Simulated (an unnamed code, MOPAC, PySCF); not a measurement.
Dissociation curve of F2, singlet. Each curve is given relative to its own lowest point near equilibrium.

```csv
R / Å,A,B,C,D
1.03,123.8,134.7,141.5,87.0
1.11,58.5,66.5,72.5,64.1
1.17,29.4,35.6,40.5,45.8
1.25,8.2,12.1,15.2,23.3
1.29,3.0,5.8,7.9,14.2
1.33,0.4,2.0,3.3,7.1
1.38,0.0,0.1,0.4,1.6
1.40,0.6,0.0,0.0,0.4
1.44,2.7,0.7,0.2,0.0
1.49,6.8,2.8,2.0,2.7
1.58,16.8,8.5,8.0,15.3
1.71,34.2,17.8,19.0,44.3
1.87,56.1,27.4,30.4,83.8
2.06,79.2,34.5,41.4,122.9
2.26,99.1,38.2,47.9,151.6
2.49,116.7,40.1,51.1,172.6
2.72,129.7,40.8,52.6,185.6
3.02,141.5,41.0,53.3,195.9
3.36,150.2,41.0,53.8,203.1
3.70,155.7,41.0,54.0,208.0
4.09,159.7,41.0,54.1,212.4
4.81,163.8,41.0,54.2,218.4
5.56,166.3,41.0,54.2,223.0
```

Energies in kcal/mol.

Problem. Assign the columns to these levels of theory: AM1, restricted, heats of formation run with MOPAC; SC NEVPT2 on CASSCF(14,8)/cc-pVTZ, frozen core (unnamed code); restricted BHandHLYP/cc-pVTZ run with PySCF 2.14.0; unrestricted PBE/cc-pVTZ (unnamed code).

Solution. A is RKS-BHandHLYP; B is NEVPT2; C is UKS-PBE; D is AM1.

The restricted form behind RKS-BHandHLYP, AM1 keeps the bonding electrons paired and can't separate into open-shell fragments. The unrestricted determinant behind UKS-PBE is spin-contaminated at 1.71 to 5.56 Å (<S²> up to 1.0, against 0.00 for a pure singlet).
